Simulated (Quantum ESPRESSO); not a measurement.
Worked example: self-consistent single point of WSi2 (I4mm, 3 atoms in the cell) in Quantum ESPRESSO.

Computed with PBE, GBRV 1.5 ultrasoft (PBE) pseudopotentials (plane waves; Quantum ESPRESSO 7.5).

The change in words: lattice scaled by 0.98; degauss: 0.0073499 Ry → 0.0036749 Ry; K_POINTS: automatic 7 7 7 0 0 0 → automatic 13 13 13 0 0 0. Reference geometry:
```xyz
3
Lattice="-1.6002 1.6002 3.9033 1.6002 -1.6002 3.9033 1.6002 1.6002 -3.9033" Properties=species:S:1:pos:R:3 pbc="T T T"
Si     0.0000     0.0000     5.2413
Si     0.0000     0.0000     2.6152
W      0.0000     0.0000     0.0000
```

Reference input (self-consistent single point, DFT, PBE, plane waves, GBRV 1.5 ultrasoft (PBE) pseudopotentials): ecutwfc = 40 Ry; ecutrho = 320 Ry; occupations = smearing; smearing = gaussian; degauss = 0.0073499 Ry; potentials = {Si: si_pbe_v1.uspp.F.UPF, W: w_pbe_v1.2.uspp.F.UPF}; K_POINTS = automatic 7 7 7 0 0 0; conv_thr = 1e-09 Ry; mixing_beta = 0.5. This run's input differs from it in these lines:

```diff
@@ -16,3 +16,3 @@
  smearing = 'gaussian',
- degauss = 0.0073499,
+ degauss = 0.0036749,
 /
@@ -30,7 +30,7 @@
 K_POINTS automatic
-7 7 7  0 0 0
+13 13 13  0 0 0
 CELL_PARAMETERS bohr
-  -3.0239113987     3.0239113987     7.3760829446
-   3.0239113987    -3.0239113987     7.3760829446
-   3.0239113987     3.0239113987    -7.3760829446
+  -2.9634326038     2.9634326038     7.2285614747
+   2.9634326038    -2.9634326038     7.2285614747
+   2.9634326038     2.9634326038    -7.2285614747
```

Log, with long lists cut:

```
     Self-consistent Calculation

     iteration #  1     ecut=    40.00 Ry     beta= 0.50

     Threshold (ethr) on eigenvalues was too large:
     Diagonalizing with lowered threshold

     negative rho (up, down):  6.388E-02 0.000E+00

     total energy              =    -178.38542216 Ry
     estimated scf accuracy    <       0.04220814 Ry

     iteration #  2     ecut=    40.00 Ry     beta= 0.50

     negative rho (up, down):  6.541E-02 0.000E+00

     total energy              =    -178.38683461 Ry
     estimated scf accuracy    <       0.00770053 Ry

     iteration #  3     ecut=    40.00 Ry     beta= 0.50

     negative rho (up, down):  6.598E-02 0.000E+00

     total energy              =    -178.38753552 Ry
     estimated scf accuracy    <       0.00199648 Ry

   [... 4 blocks of this kind left out ...]

     iteration #  8     ecut=    40.00 Ry     beta= 0.50

     negative rho (up, down):  6.607E-02 0.000E+00

     total energy              =    -178.38785096 Ry
     estimated scf accuracy    <          4.0E-09 Ry

     iteration #  9     ecut=    40.00 Ry     beta= 0.50

     negative rho (up, down):  6.607E-02 0.000E+00
     End of self-consistent calculation

     Number of k-points >= 100: set verbosity='high' to print the bands.

     the Fermi energy is    18.1868 ev

!    total energy              =    -178.38785096 Ry
     estimated scf accuracy    <          1.5E-10 Ry
     smearing contrib. (-TS)   =      -0.00002476 Ry
     internal energy E=F+TS    =    -178.38782620 Ry

     convergence has been achieved in   9 iterations

     negative rho (up, down):  6.607E-02 0.000E+00

     Forces acting on atoms (cartesian axes, Ry/au):

     atom    1 type  1   force =     0.00000000    0.00000000   -0.02095076
     atom    2 type  1   force =     0.00000000    0.00000000    0.00168324
     atom    3 type  2   force =     0.00000000    0.00000000    0.01926752

     Total force =     0.028513     Total SCF correction =     0.000036

     negative rho (up, down):  6.607E-02 0.000E+00
          total   stress  (Ry/bohr**3)                   (kbar)     P=      211.46
   0.00136920   0.00000000  -0.00000000          201.42        0.00       -0.00
   0.00000000   0.00136920   0.00000000            0.00      201.42        0.00
  -0.00000000  -0.00000000   0.00157393           -0.00       -0.00      231.53

   JOB DONE.
```

The run converged in 9 iterations. Against the reference run the free energy rises by 66.9 meV/atom, the pressure goes from 4.23 to 21.15 GPa and the largest force goes from 0.615 to 0.539 eV/Å.

The starting cell has typed, rounded lattice constants, without a prior relaxation at this level. Its lattice was rescaled by up to half a per cent. One atom was moved a little off its site on purpose. For this run, on top of that: lattice scaled by 0.98. Spin polarisation is off. With a pressure of about 21 GPa the cell is away from its equilibrium volume at this level.

Cost on one core of a shared machine: roughly 2 min.
